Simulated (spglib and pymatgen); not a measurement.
Space group P2₁/m (No. 11); a = 6.544 Å, b = 6.589 Å, c = 8.102 Å, α = 90.00°, β = 108.12°, γ = 90.00°

```csv
atom,site,symmetry,x,y,z
Eu,2e,m,0.7822,0.2500,0.4497
Eu,2e,m,0.2716,0.7500,0.0696
Si,2e,m,0.2228,0.2500,0.2983
S,4f,1,0.0086,0.0002,0.2389
S,2e,m,0.4171,0.2500,0.1316
S,2e,m,0.3924,0.2500,0.5674
```

### Question
Expand the sites to the full conventional cell.

### Answer
14 atoms, in fractional coordinates:

```csv
atom,x,y,z
Eu,0.2178,0.7500,0.5503
Eu,0.7822,0.2500,0.4497
Eu,0.2716,0.7500,0.0696
Eu,0.7284,0.2500,0.9304
Si,0.2228,0.2500,0.2983
Si,0.7772,0.7500,0.7017
S,0.0086,0.0002,0.2389
S,0.0086,0.4998,0.2389
S,0.9914,0.5002,0.7611
S,0.9914,0.9998,0.7611
S,0.4171,0.2500,0.1316
S,0.5829,0.7500,0.8684
S,0.3924,0.2500,0.5674
S,0.6076,0.7500,0.4326
```

Coordinates from mp-22504 of the Materials Project (computed, not measured). By spglib and pymatgen, symprec 0.01 Å.
